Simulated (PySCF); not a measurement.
Ge₂H₅, charge +1, multiplicity 1. Atoms are numbered in the order given.

```xyz
7

Ge     1.2496    -0.0038     0.0000
Ge    -1.2352    -0.0006     0.0000
H      2.1229     0.0235    -1.2662
H      2.1229     0.0235     1.2662
H     -1.4886     1.5100     0.0000
H     -1.6090    -0.7071    -1.2981
H     -1.6090    -0.7071     1.2981
```
Charge +1, spin multiplicity 1.

The structure is a stationary point at B3LYP-D3(BJ)/def2-TZVP. The spin state was assumed, not searched. The isomer is the one that the SMILES or the coordinates give; other isomers of the formula were not compared.

Method: B3LYP-D3(BJ)/def2-TZVP run with PySCF.

Frequencies are harmonic and unscaled.

| mode | ν (cm⁻¹) | IR (km/mol) | moving atoms (share of kinetic energy) |
|---|---|---|---|
| 1 | 34 | 0.0 | H 100 % |
| 2 | 221 | 0.8 | Ge 96 % |
| 3 | 328 | 4.9 | H 99 % |
| 4 | 351 | 7.9 | H 97 % |
| 5 | 539 | 0.5 | H 93 % |
| 6 | 606 | 0.1 | H 93 % |
| 7 | 734 | 228.9 | H 97 % |
| 8 | 847 | 21.3 | H 99 % |
| 9 | 853 | 25.2 | H 99 % |
| 10 | 888 | 60.8 | H 98 % |
| 11 | 2136 | 25.7 | H 99 % |
| 12 | 2157 | 3.6 | H 99 % |
| 13 | 2171 | 13.8 | H 98 % |
| 14 | 2197 | 7.7 | H 99 % |
| 15 | 2217 | 13.9 | H 98 % |
